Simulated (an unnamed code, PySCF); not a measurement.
This singlet lies 0.81 eV below the relaxed triplet at the level composite: frozen-core CCSD(T) with HF/cc-pVQZ and the correlation energy extrapolated as X^-3 from cc-pVTZ and cc-pVQZ, plus CCSDT(Q) minus CCSD(T) in cc-pVDZ // PBE0-D3(BJ)/def2-TZVP (unnamed code).

Cartesian coordinates (Å):
SMILES: [CH]S
```xyz
4

C     -0.8938     0.4647     0.0006
S      0.7127     0.6755     0.0015
H     -1.1781    -0.5954    -0.0016
H      1.3592    -0.5448    -0.0005
```
Charge 0, multiplicity 1.

Problem. Predict the HOMO–LUMO gap, dipole moment and HOMO from PBE0-D3(BJ)/def2-TZVP run with PySCF 2.14.0.

Solution. 
```json
{
 "HOMO–LUMO gap": "4.54 eV",
 "dipole_moment": "2.72 D",
 "HOMO": "-6.86 eV"
}
```
